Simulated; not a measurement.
# C on Cd(0001): change of the work function, part 2 of 5

How does C on the fcc site change the work function of Cd(0001) as the layer fills?

Plane-wave DFT, PBE, built-in PAW.

So far, work function, upper face (eV): step 2 (the clean slab) 3.68.

In doubt: Bader basins on short bonds can need a finer grid, which would bear on Bader charges.

### 3. Adsorbate added, k-mesh 6×6×1, coverage 0.25 ML

System of this step: C/Cd(0001). The cell holds 17 atoms: 16 Cd and 1 C. Cell: a = 5.960 Å, b = 5.960 Å, c = 27.980 Å, α = 90.0°, β = 90.0°, γ = 60.0°. Vacuum lies along c.

The clean slab as it ended is repeated in the plane and the adsorbate is set on one face; the cell's size fixes the coverage, and the k-mesh shrinks with it to keep the sampling density about even. Adsorbate and upper layers relax, since the dipole depends on the height.

input.yaml

```yaml
crystal:
  lattice:
    - [5.96, 0.0, 0.0]
    - [2.98, 5.1615114066, 0.0]
    - [0.0, 0.0, 27.9795619462]
  atoms:
    - { symbol: Cd, position: [0.3333333333, 0.3333333333, 0.3216633633] }
    - { symbol: Cd, position: [0.0, 0.0, 0.4220988171] }
    - { symbol: Cd, position: [0.3333333333, 0.3333333333, 0.5258445449] }
    - { symbol: Cd, position: [0.0, 0.0, 0.629333643] }
    - { symbol: Cd, position: [0.3333333333, 0.8333333333, 0.3216633633] }
    - { symbol: Cd, position: [0.0, 0.5, 0.4220988171] }
    - { symbol: Cd, position: [0.3333333333, 0.8333333333, 0.5258445449] }
    - { symbol: Cd, position: [0.0, 0.5, 0.629333643] }
    - { symbol: Cd, position: [0.8333333333, 0.3333333333, 0.3216633633] }
    - { symbol: Cd, position: [0.5, 0.0, 0.4220988171] }
    - { symbol: Cd, position: [0.8333333333, 0.3333333333, 0.5258445449] }
    - { symbol: Cd, position: [0.5, 0.0, 0.629333643] }
    - { symbol: Cd, position: [0.8333333333, 0.8333333333, 0.3216633633] }
    - { symbol: Cd, position: [0.5, 0.5, 0.4220988171] }
    - { symbol: Cd, position: [0.8333333333, 0.8333333333, 0.5258445449] }
    - { symbol: Cd, position: [0.5, 0.5, 0.629333643] }
    - { symbol: C, position: [0.1666666667, 0.1666666667, 0.6783366367] }
kpoints:
  mp_grid: { grid: [6, 6, 1] }
hamiltonian:
  xc: pbe
scf:
  occupations: { method: fermi_dirac, width: 0.1 }
  convergence: { dr2_threshold: 1.0e-08 }
efield:
  axis: 3
  dipole_correction: true
  ramp_position: 0.97
  ramp_width: 0.06
relax:
  f_tol: 0.02
  max_steps: 60
  constraints: [{ sites: [0, 1, 4, 5, 8, 9, 12, 13] }]
output:
  bader: true
  dos: { projected: true, e_range: [-8, 4] }
  write_potential: true
  write_density: true
  volumetric_format: npy
  elf: true
```

Run with:

```sh
$ dft run input.yaml --threads 4 --pin off --max-ram 12288MiB --backend cpu --events-out ev --progress --plain --runs-dir out
```

Numbers of over 12 decimals in the logs are rounded to 6 here.

What it wrote:

```text
[...]
Crystal: 17 atoms, lattice volume = 860.724 Å³
Basis set: ecut = 420 eV, 16737 PW (Γ), exchange–correlation on 80×80×384 points (8 copies of the dense FFT grid, shifted against one another)
Bands: 195, of which v1, the nominal top of the filled ones, is band 162 counted from 1 (161 counted from 0)
Symmetry: 6 space group operations
[...]
k-points: 7 of 36 (time reversal used)
[...]
SCF iter   1: F=—  HF=-132316.523127 eV  |F-HF|=—  |Δ(HF+E_count)|=         —  Δρ=2.67e-3  dr2=3.46e-1  ethr=1.77e-3  p=-0.223 e·Å  D=-4.69e-2 V/Å  ΔV_dip=1.31 eV  dr2_dipole=2.44e-2  V_vac-E_F(+/−)=5.27/3.95 eV  ⟨swp⟩=8.3  Hψ=5996  notcnv=0  defer=98
[...]
SCF iter   9: F=-132316.515639 eV  HF=-132316.515639 eV  |F-HF|=6.81e-9  |Δ(HF+E_count)|=   4.21e-8  Δρ=5.87e-7  dr2=4.23e-9  ethr=3.09e-12  p=-0.246 e·Å  D=-5.17e-2 V/Å  ΔV_dip=1.45 eV  dr2_dipole=1.48e-11  V_vac-E_F(+/−)=5.29/3.85 eV  ⟨swp⟩=18.1  Hψ=10126  notcnv=0
SCF 1 converged in 9 iterations: F = -132316.515639 eV  dr2 = 4.23e-9
[...]
relax step   1: F+E_penalty+E_count = -132316.51563898 eV  Δ(F+E_penalty+E_count) = +0.000e0 eV  max|allowed force component| = 8.750e-1 eV/Å  Δτ_max = 0.0000 Å  (9 SCF iters, accepted)
[...]
SCF iter   9: F=-132316.547687 eV  HF=-132316.547687 eV  |F-HF|=1.91e-8  |Δ(HF+E_count)|=   5.33e-9  Δρ=4.23e-7  dr2=1.24e-9  ethr=3.09e-12  p=-0.221 e·Å  D=-4.66e-2 V/Å  ΔV_dip=1.30 eV  dr2_dipole=2.49e-12  V_vac-E_F(+/−)=5.18/3.87 eV  ⟨swp⟩=14.0  Hψ=9020  notcnv=0
SCF 2 converged in 9 iterations: F = -132316.547687 eV  dr2 = 1.24e-9
relax step   2: F+E_penalty+E_count = -132316.54768660 eV  Δ(F+E_penalty+E_count) = -3.205e-2 eV  max|allowed force component| = 1.445e0 eV/Å  Δτ_max = 0.1905 Å  (9 SCF iters, accepted)
SCF iter   1: F=—  HF=-132316.720585 eV  |F-HF|=—  |Δ(HF+E_count)|=         —  Δρ=1.98e-3  dr2=3.18e-2  ethr=9.53e-5  p=-0.221 e·Å  D=-4.66e-2 V/Å  ΔV_dip=1.30 eV  dr2_dipole=1.85e-4  V_vac-E_F(+/−)=5.17/3.87 eV  ⟨swp⟩=6.1  Hψ=3221  notcnv=0  defer=106
[...]
SCF iter   8: F=-132316.714396 eV  HF=-132316.714396 eV  |F-HF|=3.36e-8  |Δ(HF+E_count)|=   1.14e-7  Δρ=8.43e-7  dr2=7.00e-9  ethr=3.09e-12  p=-0.232 e·Å  D=-4.87e-2 V/Å  ΔV_dip=1.36 eV  dr2_dipole=2.43e-10  V_vac-E_F(+/−)=5.23/3.87 eV  ⟨swp⟩=13.7  Hψ=9141  notcnv=0
SCF 3 converged in 8 iterations: F = -132316.714396 eV  dr2 = 7.00e-9
relax step   3: F+E_penalty+E_count = -132316.71439558 eV  Δ(F+E_penalty+E_count) = -1.667e-1 eV  max|allowed force component| = 4.105e-1 eV/Å  Δτ_max = 0.0846 Å  (8 SCF iters, accepted)
[...]
relax step   4: F+E_penalty+E_count = -132316.78277759 eV  Δ(F+E_penalty+E_count) = -6.838e-2 eV  max|allowed force component| = 3.473e-1 eV/Å  Δτ_max = 0.1499 Å  (9 SCF iters, accepted)
[...]
relax step   5: F+E_penalty+E_count = -132316.84001407 eV  Δ(F+E_penalty+E_count) = -5.724e-2 eV  max|allowed force component| = 8.336e-2 eV/Å  Δτ_max = 0.1940 Å  (9 SCF iters, accepted)
[...]
relax step   6: F+E_penalty+E_count = -132316.85063809 eV  Δ(F+E_penalty+E_count) = -1.062e-2 eV  max|allowed force component| = 2.444e-2 eV/Å  Δτ_max = 0.2000 Å  (9 SCF iters, accepted)
SCF iter   1: F=—  HF=-132316.850787 eV  |F-HF|=—  |Δ(HF+E_count)|=         —  Δρ=3.72e-4  dr2=1.98e-3  ethr=4.09e-6  p=-0.235 e·Å  D=-4.95e-2 V/Å  ΔV_dip=1.38 eV  dr2_dipole=5.31e-4  V_vac-E_F(+/−)=5.28/3.90 eV  ⟨swp⟩=4.1  Hψ=2665  notcnv=0  defer=116
[...]
SCF iter   7: F=-132316.851413 eV  HF=-132316.851413 eV  |F-HF|=9.72e-9  |Δ(HF+E_count)|=   3.78e-8  Δρ=3.20e-7  dr2=1.02e-9  ethr=3.09e-12  p=-0.235 e·Å  D=-4.94e-2 V/Å  ΔV_dip=1.38 eV  dr2_dipole=1.60e-10  V_vac-E_F(+/−)=5.28/3.90 eV  ⟨swp⟩=13.0  Hψ=9617  notcnv=0
SCF 7 converged in 7 iterations: F = -132316.851413 eV  dr2 = 1.02e-9
relax step   7: F+E_penalty+E_count = -132316.85141317 eV  Δ(F+E_penalty+E_count) = -7.751e-4 eV  max|allowed force component| = 5.377e-3 eV/Å  Δτ_max = 0.0176 Å  (7 SCF iters, accepted)
NSCF: frozen V_eff on 7 k-points
[...]
SCF converged after 7 iterations
Free energy (F): -132316.851413 eV
[...]
Internal energy: -132316.650001 eV  (E = F + TS)
E sigma→0 (E₀):  -132316.750707 eV
Entropy (-TS):   -0.201412 eV (-11.848 meV/atom)
Fermi energy:    3.208768 eV
Dipole field:    D = -0.049401 V/Å  (p = -0.234984 e·Å, saw-weighted, corrected)
Work function:   Φ+ = 5.2838 eV   Φ− = 3.9015 eV
[...]
--- Forces (eV/Å), atoms counted from 1 ---
  atom   1  Cd     0.01048532     0.00605370    -0.10220021
  atom   2  Cd    -0.06521383    -0.03765122     0.09198573
  atom   3  Cd     0.00033223     0.00019181    -0.00010611
  atom   4  Cd     0.00047642     0.00027506     0.00358947
  atom   5  Cd     0.00000000    -0.01210740    -0.10220021
  atom   6  Cd     0.00000000     0.07530244     0.09198573
  atom   7  Cd     0.00000000    -0.00038362    -0.00010611
  atom   8  Cd    -0.00000000    -0.00055012     0.00358947
  atom   9  Cd    -0.01048532     0.00605370    -0.10220021
  atom  10  Cd     0.06521383    -0.03765122     0.09198573
  atom  11  Cd    -0.00033223     0.00019181    -0.00010611
  atom  12  Cd    -0.00047642     0.00027506     0.00358947
  atom  13  Cd     0.00000000    -0.00000000    -0.14548257
  atom  14  Cd    -0.00000000     0.00000000     0.16555420
  atom  15  Cd     0.00000000    -0.00000000    -0.00537726
  atom  16  Cd    -0.00000000     0.00000000     0.00369564
  atom  17  C      0.00000000     0.00000000     0.00180954
  max |Σ_I F_I| component: 6.17e-6 eV/Å
--- Band table (eV; the first three rows and the last of 7) ---
  k-point 0: bands = [... 158 lower, 2.0723, 2.1202, 2.1202, 2.1515, 2.9652, 2.9652, 3.2206, 3.7525, ... 29 higher]
  k-point 1: bands = [... 158 lower, 2.2238, 2.3796, 2.6699, 2.7399, 3.1331, 3.3707, 3.8192, 3.9997, ... 29 higher]
  k-point 2: bands = [... 158 lower, 1.8726, 2.4224, 2.8392, 2.9666, 3.1080, 4.3401, 4.4401, 4.6949, ... 29 higher]
  k-point 6: bands = [... 158 lower, 2.4975, 3.6239, 3.7645, 3.8549, 4.0048, 4.0254, 4.2512, 4.5108, ... 29 higher]
--- Relaxed structure (7 steps of the walk, 7 accepted, 0 SCFs on fresh bases) ---
  F+E_penalty+E_count = -132316.85141317 eV   max|allowed force component| = 5.377e-3 eV/Å
  atoms:
    - { symbol: Cd, position: [0.333333, 0.333333, 0.321663] }
    - { symbol: Cd, position: [2.66671216701714e-17, 2.66671216701714e-17, 0.4220988171] }
    - { symbol: Cd, position: [0.331901060207, 0.331901, 0.523047] }
    - { symbol: Cd, position: [-0.00941579, -0.00941579, 0.650181] }
    - { symbol: Cd, position: [0.333333, 0.833333, 0.321663] }
    - { symbol: Cd, position: [0.0, 0.5, 0.4220988171] }
    - { symbol: Cd, position: [0.331901, 0.836198, 0.523047] }
    - { symbol: Cd, position: [-0.00941579, 0.518832, 0.650181] }
    - { symbol: Cd, position: [0.833333, 0.333333, 0.321663] }
    - { symbol: Cd, position: [0.500000, 2.66671216701714e-17, 0.4220988171] }
    - { symbol: Cd, position: [0.836198, 0.331901, 0.523047] }
    - { symbol: Cd, position: [0.518832, -0.00941579, 0.650181] }
    - { symbol: Cd, position: [0.833333, 0.833333, 0.321663] }
    - { symbol: Cd, position: [0.5, 0.5, 0.4220988171] }
    - { symbol: Cd, position: [0.833333, 0.833333, 0.547036] }
    - { symbol: Cd, position: [0.5, 0.5, 0.616963] }
    - { symbol: C, position: [0.166667, 0.166667, 0.690033] }
--- Bader charges: 17 sites ---
  site symbol  charge [e]  shift [e]
     0     Cd      0.0108     0.0000
     1     Cd     -0.0091     0.0000
     2     Cd     -0.0090     0.0000
     3     Cd      0.2499     0.0011
     4     Cd      0.0108     0.0000
     5     Cd     -0.0091     0.0000
     6     Cd     -0.0090     0.0000
     7     Cd      0.2499     0.0011
     8     Cd      0.0107     0.0000
     9     Cd     -0.0091     0.0000
    10     Cd     -0.0090     0.0000
    11     Cd      0.2499     0.0011
    12     Cd      0.0174     0.0000
    13     Cd     -0.0283     0.0000
    14     Cd      0.0272     0.0000
    15     Cd      0.0255     0.0000
    16      C     -0.7696     0.0032
  estimated error of the sums over rays = 3.0e-4 e
```

Elapsed: 4.4 min, on 4 threads of Arm Neoverse V1, shared host; peak memory 3.8 GiB.

The steps of the relaxation:

```csv
step,energy less that of the first step (eV),largest force component (eV/Å)
1,0.0000,0.8750
2,-0.0320,1.4447
3,-0.1988,0.4105
4,-0.2671,0.3473
5,-0.3244,0.0834
6,-0.3350,0.0244
7,-0.3358,0.0054
```

The run keeps the 6 symmetry operations that it works with, so distortions that break them were not tested.

The atoms that moved most (Å):

```csv
atom,dx,dy,dz,length
Cd15,0.000,0.000,0.593,0.593
Cd4,-0.084,-0.049,0.583,0.591
Cd8,0.000,0.097,0.583,0.591
Cd12,0.084,-0.049,0.583,0.591
Cd16,0.000,0.000,-0.346,0.346
C17,0.000,0.000,0.327,0.327
Cd11,0.013,-0.007,-0.078,0.080
Cd7,0.000,0.015,-0.078,0.080
```

The relaxed structure:

```
Cd C
1.0
     5.96000    0.00000    0.00000
     2.98000    5.16151    0.00000
     0.00000    0.00000   27.97956
Cd C
16 1
Cartesian
  2.9800 1.7205 9.0000
  0.0000 0.0000 11.8101
  2.9672 1.7131 14.6346
  -0.0842 -0.0486 18.1918
  4.4700 4.3013 9.0000
  1.4900 2.5808 11.8101
  4.4700 4.3160 14.6346
  1.4900 2.6780 18.1918
  5.9600 1.7205 9.0000
  2.9800 0.0000 11.8101
  5.9728 1.7131 14.6346
  3.0642 -0.0486 18.1918
  7.4500 4.3013 9.0000
  4.4700 2.5808 11.8101
  7.4500 4.3013 15.3058
  4.4700 2.5808 17.2624
  1.4900 0.8603 19.3068
```

This step gave:

* energy at zero smearing: -132316.7507 eV
* work function, upper face: 5.284 eV
* work function, lower face: 3.902 eV
* dipole along the normal: -0.2350 e·Å
* step between the vacuum levels: 1.382 eV

Running mean over 2.81 Å of the planar mean; the ramp of the sawtooth is left out. The electron's electrostatic potential energy less the Fermi level by z:

```csv
z (Å),electron's electrostatic potential energy less the Fermi level (eV)
4,3.90
5,3.89
6,3.77
7,2.34
8,-2.43
9,-4.52
10,-4.68
11,-4.72
12,-4.65
13,-4.04
14,-3.95
15,-4.48
16,-3.30
17,-3.31
18,-4.56
19,-2.49
20,2.14
21,4.80
22,5.26
23,5.28
24,5.28
```

The density of states has structure finer than the step of the table below, so its rows give means over 0.5 eV, whole bins alone (the curve runs from -8 to 1.98 eV). Peaks (eV: height): -5.98: 18.0, -1.74: 19.3, -0.93: 14.2, -0.84: 21.3, -0.09: 20.7, 1.02: 24.0, 1.47: 15.2.

Density of states against energy, zero at the Fermi level; means over each step:

```csv
energy (eV),density of states (states/eV a cell)
-7.5,3.53
-7.0,3.55
-6.5,2.46
-6.0,3.23
-5.5,3.09
-5.0,2.85
-4.5,4.31
-4.0,4.41
-3.5,3.84
-3.0,4.92
-2.5,5.77
-2.0,5.60
-1.5,5.64
-1.0,9.45
-0.5,4.71
0.0,6.24
0.5,4.36
1.0,7.93
1.5,7.62
```

Projected DOS per atom over height of the atomic layer and energy from the Fermi level. Layers: Cd4 Cd4 Cd3 Cd Cd Cd3 C from below.

Values in states/eV, 22 rows by 7 columns, each cell a mean:
```
0.18 0.14 0.15 0.17 0.05 0.12 0.52
0.17 0.21 0.13 0.14 0.06 0.11 0.53
0.18 0.14 0.18 0.20 0.11 0.12 0.68
0.06 0.08 0.09 0.15 0.06 0.06 0.53
0.11 0.09 0.13 0.15 0.25 0.08 1.21
0.09 0.11 0.07 0.04 0.13 0.05 0.98
0.14 0.19 0.18 0.09 0.51 0.15 2.18
0.20 0.14 0.23 0.20 0.11 0.09 0.63
0.22 0.18 0.17 0.42 0.18 0.25 1.19
0.18 0.17 0.16 0.11 0.11 0.37 0.96
0.28 0.29 0.23 0.29 0.23 0.22 0.42
0.30 0.28 0.31 0.34 0.28 0.16 0.25
0.22 0.19 0.20 0.24 0.30 0.17 0.17
0.28 0.28 0.25 0.21 0.27 0.24 0.18
0.26 0.26 0.28 0.16 0.24 0.16 0.10
0.20 0.11 0.18 0.15 0.21 0.21 0.07
0.21 0.21 0.13 0.16 0.24 0.17 0.16
0.16 0.18 0.19 0.25 0.16 0.09 0.05
0.15 0.10 0.22 0.25 0.13 0.08 0.12
0.14 0.19 0.17 0.15 0.07 0.11 0.16
0.08 0.15 0.10 0.07 0.22 0.80 0.63
0.14 0.16 0.11 0.11 0.13 0.81 0.08
```
Columns: height of the atomic layer (Å) from 9 to 19.3 (not evenly spaced); rows upwards: energy from the Fermi level (eV) from -7.96 to 1.95.

Valence density in the ca plane at fractional y = 0.000, with atoms of Cd within 0.2 Å of it. It is the smooth field of the valence electrons, not physical close to the nuclei.

Ten steps, logarithmic in the rise over the least value, from '0' (0 e/Å³) to '9' (23 e/Å³), each cell a mean:
```
14898520000111000136997410000000000000000000
12565310000111100024675210000000000000000000
01222100001122210012332100000000000000000000
00111000001233210001111000000000000000000000
01111100001233210011221100000000000000000000
12344210000122110013554200000000000000000000
14787410000111100125886310000000000000000000
15899621000110000137998410000000000000000000
14898521001110000026886310000000000000000000
12565310011111000013554211000000000000000000
01222100112321000001222221000000000000000000
00111100123331000000111221100000000000000000
01111100113321000001112221000000000000000000
12344210012211000012333211000000000000000000
14787410001110000024775310000000000000000000
15899621000110000136997410000000000000000000
```
Columns run along c (16.0 Å, from fractional 0.38 to 0.96 of the cell), rows up along a (6.0 Å). Atoms in or near the plane, at fractional coordinates: Cd at (0.42, 0.00), Cd at (0.65, 0.99), Cd at (0.42, 0.50), Cd at (0.65, 0.52).

Electrostatic potential energy in the ca plane at fractional y = 0.000, with atoms of Cd within 0.2 Å of it. With pseudopotentials it is smooth inside the atoms' cores, unlike the true potential.

Ten even steps from '0' (-25 eV) to '9' (8 eV), each cell a mean:
```
72000168999888899851000379999999999999999999
85211478998877888863102589999999999999999999
87656789998755678886445789999999999999999999
98888899998633478888778899999999999999999999
88777889998644578887667899999999999999999999
86433689998766788874223689999999999999999999
73100268998888888851001479999999999999999999
62000158999888999841000379999999999999999999
72000168888888999851001489999999999999999999
85211478887778999874223689999999999999999999
87656788875457899987667889999999999999999999
98888888863347899998888888999999999999999999
88777888864357899998878889999999999999999999
86433688876678899986445789999999999999999999
73100268888888999862101589999999999999999999
62000158998889999841000379999999999999999999
```
Columns run along c (16.0 Å, from fractional 0.38 to 0.96 of the cell; values clipped at the 3rd and 97th percentile), rows up along a (6.0 Å). Atoms in or near the plane, at fractional coordinates: Cd at (0.42, 0.00), Cd at (0.65, 0.99), Cd at (0.42, 0.50), Cd at (0.65, 0.52).

ELF in the ca plane at fractional y = 0.000, with atoms of Cd within 0.2 Å of it. It is the smooth field of the valence electrons, not physical close to the nuclei.

Values, 9 rows by 16 columns, each cell a mean:
```
0.31 0.56 0.20 0.23 0.25 0.20 0.20 0.60 0.35 0.15 0.03 0.00 0.00 0.00 0.00 0.00
0.21 0.24 0.16 0.16 0.23 0.20 0.20 0.26 0.22 0.10 0.01 0.00 0.00 0.00 0.00 0.00
0.21 0.22 0.16 0.16 0.25 0.21 0.21 0.23 0.21 0.09 0.01 0.00 0.00 0.00 0.00 0.00
0.28 0.48 0.19 0.21 0.23 0.19 0.19 0.53 0.33 0.14 0.02 0.00 0.00 0.00 0.00 0.00
0.37 0.71 0.23 0.26 0.31 0.21 0.21 0.68 0.37 0.22 0.07 0.01 0.00 0.00 0.00 0.00
0.24 0.36 0.19 0.21 0.22 0.16 0.15 0.30 0.36 0.54 0.19 0.02 0.00 0.00 0.00 0.00
0.21 0.22 0.19 0.22 0.27 0.15 0.14 0.24 0.64 0.72 0.27 0.03 0.00 0.00 0.00 0.00
0.22 0.29 0.18 0.20 0.22 0.15 0.15 0.26 0.42 0.60 0.22 0.02 0.00 0.00 0.00 0.00
0.35 0.67 0.22 0.25 0.30 0.20 0.20 0.62 0.34 0.27 0.09 0.01 0.00 0.00 0.00 0.00
```
Columns run along c (16.0 Å, from fractional 0.38 to 0.96 of the cell), rows up along a (6.0 Å). Atoms in or near the plane, at fractional coordinates: Cd at (0.42, 0.00), Cd at (0.65, 0.99), Cd at (0.42, 0.50), Cd at (0.65, 0.52).

The relaxation took 7 steps and lowered the energy by 0.34 eV; the largest force on the free atoms ends at 0.0054 eV/Å.

By hand: a sheet of dipoles makes a step −p/(ε₀A) in the electron's potential. With e/ε₀ = 180.95 V·Å, p = -0.2350 e·Å and A = 30.76 Å², that is −180.95 × (-0.2350) / 30.76 = +1.382 eV, and the two vacuum levels of the run differ by +1.382 eV.

The covered face has 5.28 eV, +1.60 eV against the clean one; the bare back face has moved by +0.18 eV, a measure of how thin the slab is.

(Part 2 of 5 ends here.)

[Logs are printed without paths, hosts, clocks, repeated set-up lines and the standing remarks that a program may print on its own settings, such as how far it seeks lower states.]

[Hosts, paths, dates, database ids (printed as entryN), source tags and the programs' standing remarks are cut or masked in the printed files.]

[Maps of the electrostatic potential energy from the program leave out the sawtooth potential of an applied field or a dipole correction, so their vacuum need not be flat; planar profiles and work functions include it.]

[The density of states shown here was stored with 400 of the rows of the run's finer table, so its peaks can read low, often by over a quarter, or be missed, and its means over a window can be off by a tenth or more.]
